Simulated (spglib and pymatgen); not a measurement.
## ZrAl₂ in P6₃/mmc

```cif
data_Al8Zr4
_chemical_formula_sum 'Zr4 Al8'
_space_group_name_H-M_alt 'P63/mmc'
_space_group_IT_number 194
_space_group_name_Hall '-P 6c 2c'
_cell_length_a 5.27563
_cell_length_b 5.27563
_cell_length_c 8.73866
_cell_angle_alpha 90.000
_cell_angle_beta 90.000
_cell_angle_gamma 120.000
loop_
_atom_site_label
_atom_site_type_symbol
_atom_site_symmetry_multiplicity
_atom_site_Wyckoff_symbol
_atom_site_fract_x
_atom_site_fract_y
_atom_site_fract_z
_atom_site_occupancy
Zr1 Zr 4 f 0.33333 0.66667 0.06509 1
Al1 Al 6 h 0.34132 0.17066 0.25000 1
Al2 Al 2 a 0.00000 0.00000 0.00000 1
```

Question: Decompose the zone-centre vibrations into irreducible representations and say which are IR or Raman active.

Answer: Point group 6/mmm, 12 atoms in the primitive cell, 36 modes. Γ = 2A1g + A2g + 2B1g + 2E1g + 3E2g + 3A2u + B1u + 3B2u + 4E1u + 3E2u. Acoustic: A2u + E1u. IR active: 2A2u + 3E1u. Raman active: 2A1g + 2E1g + 3E2g. Silent: A2g + 2B1g + B1u + 3B2u + 3E2u. (Labels as in phonopy's character tables, standard setting.)

Coordinates from mp-2772 of the Materials Project (computed, not measured). (spglib and pymatgen; tolerance 0.01 Å.)
